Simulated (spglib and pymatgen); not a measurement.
```yaml
crystal:
  lattice:
    - [6.19520, 0.00000, 0.00000]
    - [0.00000, 3.86646, 0.00000]
    - [0.00000, 0.00000, 7.16275]
  atoms:
    - { symbol: Mn, position: [0.97374, 0.75000, 0.82120] }
    - { symbol: Mn, position: [0.02626, 0.25000, 0.17880] }
    - { symbol: Mn, position: [0.52626, 0.25000, 0.32120] }
    - { symbol: Mn, position: [0.47374, 0.75000, 0.67880] }
    - { symbol: Si, position: [0.27951, 0.25000, 0.87366] }
    - { symbol: Si, position: [0.72049, 0.75000, 0.12634] }
    - { symbol: Si, position: [0.22049, 0.75000, 0.37366] }
    - { symbol: Si, position: [0.77951, 0.25000, 0.62634] }
    - { symbol: Ir, position: [0.66343, 0.25000, 0.93928] }
    - { symbol: Ir, position: [0.33657, 0.75000, 0.06072] }
    - { symbol: Ir, position: [0.83657, 0.75000, 0.43928] }
    - { symbol: Ir, position: [0.16343, 0.25000, 0.56072] }
```

Q: Give the reciprocal lattice vectors (with 2π) and the volume of the Brillouin zone.

A: rows in 1/Å:
```
1.0142  0.0000  0.0000
0.0000  1.6250  0.0000
0.0000  0.0000  0.8772
```

Zone volume 1.446 Å⁻³.

Q: How many irreducible k-points remain of a Γ-centred 8×12×6 mesh, with time reversal?

A: 140 of 576.

The structure is the DFT-relaxed one (GGA, GGA+U or r2SCAN) of Materials Project entry mp-21851. Worked out with spglib and pymatgen to 0.01 Å.
